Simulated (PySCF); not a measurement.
Gas-phase reaction: 3 SiCl₄ + 2 SiF₂ + SiN → 4 SiCl₃F + Si₂N

Method: PySCF energies (xtb for GFN2) plus ideal-gas RRHO corrections (1 bar). † marks an energy on the PBE0/def2-TZVP geometry and frequencies; other levels use their own. 6-31G* has spherical d functions here. Open shells (unrestricted): SiN (multiplicity 2), Si₂N (multiplicity 2, electronic degeneracy 4); the rest are closed-shell singlets. GFN2 has no spin-polarisation term. Spin-orbit splitting is ignored; it lowers the true energy and changes the entropy of Si₂N. B3LYP is the form with VWN-RPA correlation. The harmonic model lacks anharmonicity and excited electronic states, which grow with temperature; levels with a mode under 35 cm⁻¹ are left out.

```tsv
level	ΔE electronic, kJ	ΔH°(298 K), kJ	ΔS°(298 K), J/K	ΔG°(1000 K), kJ
B3LYP/6-31G*	-457	-448	-144	-309
B3LYP/def2-TZVP†	-429	-419	-140	-284
BLYP/def2-TZVP†	-390	-381	-140	-246
GFN2-xTB	-249	-241	-126	-121
M06-2X/def2-TZVP†	-465	-456	-140	-320
PBE/def2-TZVP†	-419	-409	-140	-274
PBE0/def2-SVP†	-459	-449	-140	-314
PBE0/def2-TZVP	-457	-447	-140	-312
r2SCAN/def2-TZVP†	-472	-462	-140	-327
LDA/def2-TZVP†	-471	-461	-140	-326
ωB97X-V/def2-TZVP†	-445	-435	-140	-300
```
ΔH° is lowest at r2SCAN/def2-TZVP† and highest at GFN2-xTB. No reference value is set beside these.
